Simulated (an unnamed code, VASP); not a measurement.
# HC2 (H-CC-H chair under graphene, AC) in two plane-wave programs, part 2 of 2

Aim: how closely do two programs agree when they are given the same cell, functional and k mesh? Of the first pair: The structure shown is the start of the unnamed-code relaxation below; VASP solves that cell, so the two are compared at the walk's first step.

VASP 6.6.1 and the unnamed code.

So far: The starting structure; the unnamed code: relaxation, PBE with D3(BJ); VASP: single point, PBE with D3(BJ), start cell, pair 1.

### 3. VASP: single point, PBE with D3(BJ), start cell, pair 1 (continued)

Level of this step: PBE with D3(BJ); plane waves and PAW (H, C) (VASP).

Numbers of over 12 decimals in the logs are rounded to 6 here.

From OUTCAR (step 3):

```text
ion  position               nearest neighbor table
   1  0.667  0.333  0.259-   3 1.07
   2  0.333  0.667  0.335-   4 1.07
   3  0.667  0.333  0.290-   1 1.07   4 1.52   4 1.52   4 1.52
   4  0.333  0.667  0.304-   2 1.07   3 1.52   3 1.52   3 1.52
   5  0.333  0.667  0.417-   6 1.44   6 1.44   6 1.44
   6  1.000  1.000  0.417-   5 1.44   5 1.44   5 1.44

  LATTYP: Found a hexagonal cell.
 ALAT       =     2.4875000000
 C/A-ratio  =    13.9671690452

 Subroutine GETGRP returns: Found  6 space group operations
 (whereof  6 operations were pure point group operations)

The static configuration has the point symmetry C_3v.

 Found     37 irreducible k-points:

   k-points           NKPTS =     37   k-points in BZ     NKDIM =     37   number of bands    NBANDS=     15

   dimension x,y,z NGX =    20 NGY =   20 NGZ =  270
   dimension x,y,z NGXF=    40 NGYF=   40 NGZF=  540

   ENCUT  =  520.0 eV  38.22 Ry    6.18 a.u.   4.63  4.63 64.60*2*pi/ulx,y,z

   NELECT =      18.0000    total number of electrons

 k-points in reciprocal lattice and weights: Automatic mesh
   0.00000000  0.00000000  0.00000000       0.003
   0.05555556  0.00000000  0.00000000       0.019
   0.11111111  0.00000000  0.00000000       0.019
   0.16666667  0.00000000  0.00000000       0.019
   0.22222222  0.00000000  0.00000000       0.019
   0.27777778  0.00000000  0.00000000       0.019
   0.33333333  0.00000000  0.00000000       0.019
   0.38888889  0.00000000  0.00000000       0.019
   0.44444444  0.00000000  0.00000000       0.019
[...]
0.33333333  0.27777778  0.00000000       0.037
   0.33333333  0.33333333  0.00000000       0.006

 dipolmoment           0.000000      0.000000      0.007703 electrons x Angstroem

 average (electrostatic) potential at core
       1 -39.8905       2 -39.8633       3 -56.1387       4 -56.1197       5 -57.9254
       6 -57.9231

 E-fermi :  -2.3876

 k-point     1 :       0.0000    0.0000    0.0000
  band No.  band energies     occupation
    ...
      5      -6.1672      2.00000
      6      -5.4939      2.00000
      7      -5.4939      2.00000
      8      -2.3863      0.98720
      9      -2.3863      0.98720
     10       0.6854      0.00000
     11       1.2660      0.00000
     12       1.6995      0.00000
     13       1.9441      0.00000
     14       2.3499      0.00000
    ...

 k-point     2 :       0.0556    0.0000    0.0000
  band No.  band energies     occupation
    ...
      5      -6.1331      2.00000
      6      -5.7891      2.00000
      7      -5.6460      2.00000
      8      -2.7632      1.99891
      9      -2.5459      1.91904
     10       0.7806      0.00000
     11       1.3577      0.00000
     12       1.7991      0.00000
     13       2.0436      0.00000
     14       2.4489      0.00000
    ...

 k-point     3 :       0.1111    0.0000    0.0000
  band No.  band energies     occupation
    ...
      5      -6.5988      2.00000
      6      -6.0503      2.00000
      7      -6.0401      2.00000
      8      -3.7524      2.00000
      9      -2.9657      1.99998
     10       1.0619      0.00000
     11       1.6301      0.00000
     12       2.0976      0.00000
     13       2.3414      0.00000
     14       2.7450      0.00000
    ...

 Edisp (eV)   -0.54105

  Total       0.38027     0.38027     1.81810     0.00000     0.00000     0.00000
  in kB       3.27245     3.27245    15.64591     0.00000     0.00000     0.00000
  external pressure =        7.40 kB  Pullay stress =        0.00 kB

  energy-cutoff  :      520.00
  volume of cell :      186.18
      direct lattice vectors                 reciprocal lattice vectors
     2.487500000  0.000000000  0.000000000     0.402010050  0.232100631  0.000000000
    -1.243750000  2.154238000  0.000000000     0.000000000  0.464201263  0.000000000
     0.000000000  0.000000000 34.743333000     0.000000000  0.000000000  0.028782501

 POSITION                                       TOTAL-FORCE (eV/Angst)
 -----------------------------------------------------------------------------------
      1.24375      0.71808      9.00000         0.000000     -0.000000     -1.165110
      0.00000      1.43616     11.64667         0.000000      0.000000      1.113218
      1.24375      0.71808     10.07000        -0.000000     -0.000000      2.249881
      0.00000      1.43616     10.57667        -0.000000      0.000000     -2.194543
      0.00000      1.43616     14.47167         0.000000      0.000000     -0.003397
      1.24375      2.15424     14.47167         0.000000      0.000000     -0.000050
 -----------------------------------------------------------------------------------
    total drift:                                0.000001      0.000345      0.000107

  FREE ENERGIE OF THE ION-ELECTRON SYSTEM (eV)
  ---------------------------------------------------
  free  energy   TOTEN  =       -44.4868979933 eV

  energy  without entropy=      -44.4855547202  energy(sigma->0) =      -44.48622636

 vacuum level on the upper side and lower side of the slab         1.897         1.638

 total charge
# of ion       s       p       d       tot
------------------------------------------
    1        0.678   0.049   0.000   0.728
    2        0.678   0.050   0.000   0.728
    3        0.843   1.795   0.000   2.638
    4        0.843   1.796   0.000   2.640
    5        0.857   1.761   0.000   2.618
    6        0.856   1.762   0.000   2.618
--------------------------------------------------
tot          4.756   7.214   0.000  11.970

[... 3 further parts left out ...]
```

Dispersion corrections of this kind ignore metallic screening and tend to overbind metals.

### 4. Differences

Known differences besides the potentials themselves: the unnamed code cuts the interaction across the vacuum, VASP repeats the sheet with a dipole correction (LDIPOL); the cutoff is 420 eV in the unnamed code and 520 eV in VASP. Total energies have different zeros and are not compared.

Forces (eV/Å; atoms numbered as in POSCAR):

```tsv
atom	unnamed code x, y, z	VASP x, y, z
H1	0.000, 0.000, -1.140	0.000, 0.000, -1.165
H2	0.000, 0.000, 1.088	0.000, 0.000, 1.113
C3	0.000, 0.000, 2.263	0.000, 0.000, 2.250
C4	0.000, 0.000, -2.207	0.000, 0.000, -2.195
C5	0.000, 0.000, -0.003	0.000, 0.000, -0.003
C6	0.000, 0.000, 0.000	0.000, 0.000, 0.000
```

The forces differ by 9.4 meV/Å r.m.s., which is 1.1 % of the r.m.s. force of 0.832 eV/Å (both taken over all components). Where the cell holds vacuum, a pressure given here is an average over it and none of the material.

### 5. The unnamed code: relaxation, PBE with D3(BJ)

This run makes the geometry at which the two programs are then compared.

The structure compared here is the end of the unnamed-code relaxation.

This is the run of step 2 again, met here at its other cell.

### 6. VASP: single point, PBE with D3(BJ), relaxed cell, pair 2

The same cell, functional, mesh and smearing now go to VASP, with its own data sets.

The input, INCAR:

```
SYSTEM = HC2
PREC = Accurate
ENCUT = 520
EDIFF = 1E-06
NELM = 120
ISMEAR = -1
SIGMA = 0.05
LREAL = .FALSE.
ALGO = Normal
GGA = PE
IVDW = 12
NBANDS = 15
LORBIT = 11
LWAVE = .FALSE.
LCHARG = .FALSE.
ISIF = 2
LDIPOL = .TRUE.
IDIPOL = 3
DIPOL = 0.5 0.5 0.336
LVHAR = .TRUE.
LASPH = .TRUE.
GGA_COMPAT = .FALSE.
NELMDL = -8
KPAR = 2
```

The input, POSCAR:

```
HC2
1.0
    2.4924301708      0.0000000000      0.0000000000
   -1.2462150854      2.1585078451      0.0000000000
    0.0000000000      0.0000000000     34.7433333324
H C
2 4
Direct
    0.6666666667      0.3333333333      0.2583629464
    0.3333333334      0.6666666666      0.3355100287
    0.6666666667      0.3333333333      0.2902821947
    0.3333333334      0.6666666666      0.3036292899
    0.3333333334      0.6666666666      0.4168981229
    0.0000000000      1.0000000000      0.4169042927
```

The input, KPOINTS:

```
Automatic mesh
0
Gamma
18 18 1
0 0 0
```

Potentials, in the order of the species: H and C (PBE family, release 64).

On the command line:

```bash
> mpirun -np 2 vasp_std
```

The log of the run:

```text
[... set-up lines as in an earlier step ...]
 entering main loop
       N       E                     dE             d eps       ncg     rms          rms(c)
DAV:   1     0.142507033182E+03    0.14251E+03   -0.69418E+03  1126   0.894E+02
DAV:   2    -0.284995404559E+02   -0.17101E+03   -0.14881E+03  1775   0.199E+02
DAV:   3    -0.467326151482E+02   -0.18233E+02   -0.18169E+02  1369   0.804E+01
DAV:   4    -0.471390604136E+02   -0.40645E+00   -0.40471E+00  1583   0.149E+01
[...]
DAV:  24    -0.440152895730E+02   -0.14766E-05   -0.16678E-08  1115   0.698E-04    0.144E-04
DAV:  25    -0.440152925805E+02   -0.30075E-05   -0.87606E-08   991   0.863E-04    0.124E-04
DAV:  26    -0.440152931500E+02   -0.56953E-06   -0.14244E-08  1122   0.543E-04
   1 F= -.44553130E+02 E0= -.44552555E+02  d E =-.114988E-02
```

OUTCAR, selected parts (step 6):

```text
 Edisp (eV)   -0.53784

  Total       0.11099     0.11099     0.02519    -0.00000     0.00000     0.00000
  in kB       0.95139     0.95139     0.21591    -0.00000     0.00000     0.00000
  external pressure =        0.71 kB  Pullay stress =        0.00 kB

 POSITION                                       TOTAL-FORCE (eV/Angst)
 -----------------------------------------------------------------------------------
      1.24622      0.71950      8.97639        -0.000000      0.000000     -0.028990
      0.00000      1.43901     11.65674        -0.000000      0.000000      0.029542
      1.24622      0.71950     10.08537        -0.000000      0.000000     -0.009833
      0.00000      1.43901     10.54909        -0.000000      0.000000      0.009385
      0.00000      1.43901     14.48443        -0.000000      0.000000      0.000079
      0.00000      0.00000     14.48464         0.000000     -0.000000     -0.000183
 -----------------------------------------------------------------------------------
    total drift:                                0.000001     -0.000001     -0.000165

  FREE ENERGIE OF THE ION-ELECTRON SYSTEM (eV)
  ---------------------------------------------------
  free  energy   TOTEN  =       -44.5531299455 eV

  energy  without entropy=      -44.5519800689  energy(sigma->0) =      -44.55255501

[... 1 part as in an earlier step ...]

[... 2 further parts left out ...]
[key lines of the parts left out:]
E-fermi :  -2.6194
```

### 7. Side by side

The largest component of a force difference here is 28 meV/Å. Where the cell holds vacuum, a pressure given here is an average over it and none of the material.

### 8. Summary of results

| Item | Value |
| --- | --- |
| r.m.s. force difference (single point, PBE with D3(BJ), start cell, pair 1) | 1.1 % of the r.m.s. force |
| r.m.s. force difference (single point, PBE with D3(BJ), relaxed cell, pair 2) | 9.6 meV/Å |

What this shows: The r.m.s. force difference is 9.6 meV/Å (single point, PBE with D3(BJ), relaxed cell, pair 2), within the 12 meV/Å picked in this series as the mark of a large difference. How closely two codes agree says nothing of how well the functional describes the real material.

[Lines on the potential files, build, host, timing and source positions are cut from VASP's logs without a mark.]

[Logs are printed without paths, hosts, clocks, repeated set-up lines and the standing remarks that a program may print on its own settings, such as how far it seeks lower states.]

[Hosts, paths, dates, database ids (printed as entryN), source tags and the programs' standing remarks are cut or masked in the printed files.]

[VASP runs that did not converge can be left out without a line of their own.]
